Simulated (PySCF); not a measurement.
Gas-phase reaction: Al(OH)₃ → AlOH + H₂O₂

Energies from PySCF, thermal terms from the rigid-rotor harmonic-oscillator model, ideal gas at 1 bar. S°(298 K) at PBE0/def2-TZVP differs from the NASA 1993 table for AlOH (+24 J/mol/K), H₂O₂ (-8 J/mol/K); whether the harmonic model or the table's entry is off was not settled. † marks an energy on the PBE0/def2-TZVP geometry and frequencies. All species are closed-shell singlets. B3LYP is the form with VWN-RPA correlation. No R ln 2 is added for the mirror-image form of H₂O₂. Al(OH)₃: computed as isolated molecules; such fragments, hydroxides, amides, oligomers or adducts are transient or little studied in the gas. The harmonic model lacks anharmonicity and excited electronic states, which grow with temperature; levels with a mode under 35 cm⁻¹ are left out. Internal rotation in H₂O₂ is treated as a harmonic vibration of one conformer, which makes the entropy rough. Soft modes under 120 cm⁻¹ make the harmonic entropy rough for AlOH.

ΔH° and ΔS° at 298 K: B3LYP/def2-TZVP† 642 kJ, 164 J/K; PBE0/def2-QZVP† 651 kJ, 164 J/K; r2SCAN/def2-TZVP† 677 kJ, 164 J/K.

Question: With the heat capacities included, give log10 K (1 bar) at 600, 800, 1200, 1600, 2000 K from B3LYP/def2-TZVP†, PBE0/def2-QZVP†, r2SCAN/def2-TZVP†.

Answer: 
| T (K) | B3LYP/def2-TZVP† | PBE0/def2-QZVP† | r2SCAN/def2-TZVP† |
|---|---|---|---|
| 600 | -47.5 | -48.2 | -50.5 |
| 800 | -33.6 | -34.2 | -35.8 |
| 1200 | -19.8 | -20.2 | -21.3 |
| 1600 | -13.0 | -13.3 | -14.1 |
| 2000 | -8.9 | -9.1 | -9.8 |
